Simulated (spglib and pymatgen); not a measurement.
An unreduced description of a crystal follows.

```xyz
36
Lattice="-8.6535 0.0000 0.0000 0.0000 0.0000 21.7402 -4.3268 2.4981 7.2467" Properties=species:S:1:pos:R:3 pbc="T T T"
Cd    -6.9754     0.9615    12.7786
Cd    -6.9754     0.9615    23.6487
Fe    -6.9754     0.9615    15.9362
Fe    -6.9754     0.9615     5.0661
O     -7.7707     2.4258    27.7852
O    -10.5389     2.0207    26.7076
O     -6.1109     2.3419    19.4609
O    -10.6917     2.0474    10.9213
O     -5.4472     1.1388    14.5447
O     -5.3096     0.9180     6.0450
O     -7.5716     2.3689    21.8349
O     -7.8931     2.1963    14.5447
O     -6.1801     2.4258    16.9151
O     -8.5036     1.1388     3.6746
O     -8.6031     1.0199    19.4609
O    -12.2229     2.2395     7.3415
O     -5.3477     1.0199     8.5908
O    -10.3814     2.2395    18.2116
O     -8.4924     0.7741    10.9648
O     -5.4584     0.7741    21.8349
O    -12.0654     2.0207    15.8375
O     -8.6412     0.9180    16.9151
O     -6.3792     2.3689    10.9648
O     -7.8399     2.3419     8.5908
O    -12.1727     2.0386    13.2918
O    -10.4316     2.0386    24.1619
O     -6.0577     2.1963    25.4148
O    -11.9127     2.0474    21.7915
P     -4.4598     0.9565     7.3023
P    -10.0401     1.2835    25.4192
P     -9.4910     0.9565    18.1724
P     -3.9021     0.6445    21.7958
P     -3.9108     1.2835    14.5491
P     -1.3952     0.6445    10.9257
Ti    -6.9754     0.9615    20.4283
Ti    -6.9754     0.9615     9.5582
```

Problem. What is the symmetry of this crystal? Give space group, standard cell and sites.

Solution. Trigonal, point group 3m, Pearson symbol hR36; the primitive cell holds 36 atoms. Sites, in one of the equivalent choices of origin:

Space group R3c, hexagonal axes (No. 161); a = 8.654 Å, b = 8.654 Å, c = 21.740 Å, α = 90.00°, β = 90.00°, γ = 120.00°

```tsv
atom	site	symmetry	x	y	z
Ti	6a	3.	0.0000	0.0000	0.1469
Cd	6a	3.	0.0000	0.0000	0.4988
Fe	6a	3.	0.0000	0.0000	0.3535
P	18b	1	0.3763	0.0423	0.0840
O	18b	1	0.1954	0.1896	0.3085
O	18b	1	0.1878	0.0250	0.0822
O	18b	1	0.0237	0.1884	0.4175
O	18b	1	0.1842	0.1920	0.1914
```

The structure is the DFT-relaxed one (GGA, GGA+U or r2SCAN) of Materials Project entry mp-695054. Analysis: spglib and pymatgen, 0.01 Å.
